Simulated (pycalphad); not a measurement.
**Effect of Cu content in Al-Li-Cu-Mg**

All values are pycalphad results on the COST 507 light-alloy database (1999) (1 atm), not direct measurements. The database dates from 1999; later assessments differ in places, in temperatures and in the compounds included. Not assessed as a whole: an extrapolation from subsystems, which can miss ternary compounds. Amounts are mole fractions of atoms.

```csv
alloy,liquidus (K),first solid,solidus (K),phases at 700 K
Al-14.5Li-0.47Cu-74.6Mg (at.%),824,hcp,691,"hcp 0.72, liquid 0.28, LAVES_C36 under 0.01"
Al-14.5Li-1.42Cu-74.6Mg (at.%),823,hcp,695,"hcp 0.78, liquid 0.19, LAVES_C36 0.04"
Al-14.5Li-1.9Cu-74.6Mg (at.%),821,hcp,697,"hcp 0.80, liquid 0.14, LAVES_C36 0.05"
Al-14.5Li-2.85Cu-74.6Mg (at.%),819,hcp,699,"hcp 0.86, LAVES_C36 0.09, liquid 0.05"
Al-14.5Li-5.7Cu-74.6Mg (at.%),809,hcp,774,"hcp 0.86, LAVES_C15 0.14"
Al-14.5Li-7.6Cu-74.6Mg (at.%),800,hcp,790,"hcp 0.84, LAVES_C15 0.16"
```

Database names, with the compositions (at.%) that they take in these runs: LAVES_C36: Cu 31-38 Al 29-36 Mg 33; LAVES_C15: Cu 37-47 Mg 33 Al 20-29.
